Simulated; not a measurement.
DFT, r2SCAN, plane waves, the program's default PAW files: GePt3, supercell, atoms displaced (from the phase in space group 12, mp-16315) (Ge2Pt6), 8 atoms. Basis and mesh were picked for this test and aren't claimed converged.

```
Quantity                                                       Result
------------------------------  -------------------------------------
cell                            5.53, 5.53, 5.59 Å; 119.6, 119.6, 90°
distance to the nearest atom                           2.45 to 2.75 Å
task                                                     single point
k mesh                                                          4×4×4
hamiltonian.xc                                                 r2scan
kind of files                                                     paw
scf.occupations.method                                    fermi_dirac
scf.occupations.width                                         0.05 eV
output.forces                                                    true
binding of workers (--pin)                                        off
k-point pools (--kpoint-pools)                                      1
memory maximum (--max-ram)                                       8GiB
accuracy                                             medium (default)
basis.precision                                        auto (default)
basis.xc_grid                                             4 (default)
scf.mixing.algorithm                                   auto (default)
scf.mixing.preconditioner                              auto (default)
scf.convergence.dr2_threshold                   1.22398e-07 (default)
scf.lower_state_search                                light (default)
k-points after symmetry                                            36
bands at the start                                                 79
electrons                                                         136
plane waves at Γ                                                 3107
cutoff (eV)                                                       500
FFT grid                                                     45×45×45
symmetry operations                                                 1
```

One run each.

All on 4 threads. Base settings, kept where nothing else is said: scf.eigensolver.kind = auto (default), scf.eigensolver.cushion = auto (default), scf.eigensolver.full_accuracy = false (default), scf.algorithm = auto (default) (scf.eigensolver.max_subspace_factor, scf.eigensolver.real_solve not set). The settings tried:
- scf.eigensolver.real_solve = false
- scf.eigensolver.kind = davidson, scf.eigensolver.cushion = true
- scf.eigensolver.kind = davidson, scf.eigensolver.max_subspace_factor = 6
- scf.algorithm = density_mixing
- the base settings
- scf.eigensolver.kind = davidson, scf.eigensolver.max_subspace_factor = 2
- scf.eigensolver.full_accuracy = true
- scf.eigensolver.kind = davidson
- scf.algorithm = direct_min

Question: Name the extremes by applications of H to a band: fewest, most, and any that don't converge.

Answer: Fewest applications of H to a band, with those close behind: scf.eigensolver.real_solve = false (50578); the base settings (50669); scf.algorithm = density_mixing (50669). Most among those that reach the base run's result: scf.algorithm = direct_min (173502). All converged.

```csv
setting,applications of H to a band,"SCF iterations (all cycles of the run, searches included)",end
scf.eigensolver.real_solve = false,50578,9,converged
the base settings,50669,9,converged
scf.algorithm = density_mixing,50669,9,converged
scf.eigensolver.kind = davidson,76543,9,converged
"scf.eigensolver.kind = davidson, scf.eigensolver.max_subspace_factor = 6",76543,9,converged
"scf.eigensolver.kind = davidson, scf.eigensolver.max_subspace_factor = 2",79407,9,converged
"scf.eigensolver.kind = davidson, scf.eigensolver.cushion = true",80510,9,converged
scf.eigensolver.full_accuracy = true,121877,9,converged
scf.algorithm = direct_min,173502,7,converged
```

An iteration's cost differs between solvers, so these counts don't give the time.

Keys are those of the program.
